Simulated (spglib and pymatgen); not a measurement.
Film: Li5In4, P-3m1 (No. 164), a = b = 4.7463 Å, c = 8.8432 Å, α = β = 90.00°, γ = 120.00°.

Substrate: ZnO, P6₃mc (No. 186), a = b = 3.2373 Å, c = 5.2221 Å, α = β = 90.00°, γ = 120.00°; face (110).

**Question.** Find a small coincidence cell for low-index faces of Li5In4 on ZnO (110), and its misfit.

**Answer.** This is not unique; one that fits is lattice matching after Zur and McGill, cells up to 250 Å², about 3 % in length and 1 % in angle, strain as put on the film; geometry alone, chemistry at the interface ignored.

```json
[
 {"film face": "(001)", "film meshes": "12", "substrate meshes": "8", "area (Å²)": "234.3", "side 1 (Å)": "12.37", "side 2 (Å)": "19.27", "angle (°)": "79.4", "strain 1 (%)": "-1.5", "strain 2 (%)": "+1.5"},
 {"film face": "(100)", "film meshes": "none", "substrate meshes": "–", "area (Å²)": "–", "side 1 (Å)": "–", "side 2 (Å)": "–", "angle (°)": "–", "strain 1 (%)": "–", "strain 2 (%)": "–"},
 {"film face": "(110)", "film meshes": "none", "substrate meshes": "–", "area (Å²)": "–", "side 1 (Å)": "–", "side 2 (Å)": "–", "angle (°)": "–", "strain 1 (%)": "–", "strain 2 (%)": "–"},
 {"film face": "(012)", "film meshes": "none", "substrate meshes": "–", "area (Å²)": "–", "side 1 (Å)": "–", "side 2 (Å)": "–", "angle (°)": "–", "strain 1 (%)": "–", "strain 2 (%)": "–"}
]
```

ZnO: Coordinates from mp-2133 of the Materials Project (computed, not measured).

Structure: Materials Project mp-1079408, relaxed with DFT. Analysis: spglib and pymatgen, 0.01 Å.
